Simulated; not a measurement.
Mean-square displacements in TiO2, cell Ti24O48, brought to this temperature after a much hotter stage [in the run: mean temperature 2244 K (target 2290 K); density 2.99 g/cm³, volume +42 % from the start crystal's; mean pressure 2.1 GPa against a target of 0; Γ point only, which a denser mesh shifts by 0.0 GPa in pressure and 0.02 eV/Å in forces], at 2244 K. These are PBE (plane waves, PAW) values and carry that method's errors.

| t (ps) | MSD O (Å²) | MSD Ti (Å²) |
|---|---|---|
| 0.021 | 0.119 | 0.046 |
| 0.031 | 0.208 | 0.085 |
| 0.046 | 0.335 | 0.147 |
| 0.068 | 0.495 | 0.239 |
| 0.100 | 0.666 | 0.362 |
| 0.147 | 0.879 | 0.514 |
| 0.217 | 1.17 | 0.708 |
| 0.319 | 1.53 | 0.941 |
| 0.468 | 2.02 | 1.29 |
| 0.688 | 2.68 | 1.68 |
| 1.011 | 3.73 | 2.27 |
| 1.485 | 5.18 | 3.06 |

**Question.** Which species diffuse, and with what coefficients (D = slope/6 at long times)?

**Answer.** All species diffuse (liquid). D(O) is roughly 5.0 × 10⁻⁵ cm²/s (± 24 % between four groups of atoms; the run of 3.0 ps is short for it). D(Ti) is roughly 2.8 × 10⁻⁵ cm²/s (± 13 % between four groups of atoms; the run of 3.0 ps is short for it).  (1 Å²/ps = 10⁻⁴ cm²/s; fit over 20 to 60 % of the run; no finite-size correction, which would raise a liquid's D by some tens of per cent).
